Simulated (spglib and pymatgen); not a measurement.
The cell below is in an arbitrary setting: basis, origin, orientation and order of atoms are not standard.

```
TbGaI
1.0
    2.09210     3.62363     0.00000
   -2.09210    -3.62363    11.66249
    6.27631    -3.62363    11.66249
Ga I Tb
4 4 4
Cartesian
  3.09734  -0.18622  10.32655
  7.28154  -0.18622  10.32655
  3.09734  -2.60202  11.00939
 -1.08687  -2.60202  11.00939
  1.00523   1.02161   6.64120
  5.18944   1.02161   6.64120
  5.18944  -3.80985  14.69474
  1.00524  -3.80985  14.69474
  5.18946  -1.39416   8.65193
  1.00526  -1.39416  12.68412
  5.18946  -1.39416  12.68412
  1.00526  -1.39416   8.65193
```

Find the space group, the conventional cell and the occupied Wyckoff positions.

Trigonal, point group -3m, Pearson symbol hP6; the primitive cell holds 6 atoms. Sites, in one of the equivalent choices of origin:

Space group P-3m1 (No. 164); a = b = 4.184 Å, c = 11.662 Å, α = β = 90.00°, γ = 120.00°

```tsv
atom	site	symmetry	x	y	z
Tb	2c	3m.	0.0000	0.0000	0.1729
Ga	2d	3m.	0.3333	0.6667	0.0293
I	2d	3m.	0.6667	0.3333	0.3453
```

Coordinates from mp-1025099 of the Materials Project (computed, not measured). Analysis: spglib and pymatgen, 0.01 Å.
